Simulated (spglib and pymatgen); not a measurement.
ZnFe₂As₂H₂O₁₀ structure problem

Data:

```
ZnFe2As2H2O10
1.0
    6.75200     0.00000     0.00000
    0.00000     7.81127     0.00000
   -6.57249     0.00000     7.47617
Zn Fe H As O
2 4 4 4 20
Direct
  0.50000   0.00000   0.50000
  0.50000   0.50000   0.00000
  0.03380   0.36280   0.26360
  0.96620   0.63720   0.73640
  0.96620   0.86280   0.23640
  0.03380   0.13720   0.76360
  0.89300   0.61870   0.04750
  0.10700   0.38130   0.95250
  0.10700   0.11870   0.45250
  0.89300   0.88130   0.54750
  0.39090   0.62570   0.63270
  0.60910   0.37430   0.36730
  0.60910   0.12570   0.86730
  0.39090   0.87430   0.13270
  0.70640   0.11860   0.74500
  0.29360   0.88140   0.25500
  0.29360   0.61860   0.75500
  0.70640   0.38140   0.24500
  0.72930   0.63410   0.78740
  0.27070   0.36590   0.21260
  0.27070   0.13410   0.71260
  0.72930   0.86590   0.28740
  0.28250   0.44530   0.50570
  0.71750   0.55470   0.49430
  0.71750   0.94530   0.99430
  0.28250   0.05470   0.00570
  0.27230   0.80960   0.50470
  0.72770   0.19040   0.49530
  0.72770   0.30960   0.99530
  0.27230   0.69040   0.00470
  0.11400   0.11520   0.35680
  0.88600   0.88480   0.64320
  0.88600   0.61520   0.14320
  0.11400   0.38480   0.85680
```

**Question.** Determine the space group and list the independent atoms.

**Answer.** Monoclinic, point group 2/m, Pearson symbol mP34; the primitive cell holds 34 atoms. Sites, in one of the equivalent choices of origin:

Space group P2₁/c (No. 14); a = 6.752 Å, b = 7.811 Å, c = 9.954 Å, α = γ = 90.00°, β = 131.32°

```tsv
atom	site	symmetry	x	y	z
Zn	2d	-1	0.5000	0.0000	0.5000
Fe	4e	1	0.0338	0.3628	0.2636
H	4e	1	0.1070	0.1187	0.4525
As	4e	1	0.6091	0.3743	0.3673
O	4e	1	0.7064	0.3814	0.2450
O	4e	1	0.2707	0.3659	0.2126
O	4e	1	0.2825	0.0547	0.0057
O	4e	1	0.2723	0.6904	0.0047
O	4e	1	0.1140	0.1152	0.3568
```

Structure: Materials Project mp-766713, relaxed with DFT. By spglib and pymatgen, symprec 0.01 Å.
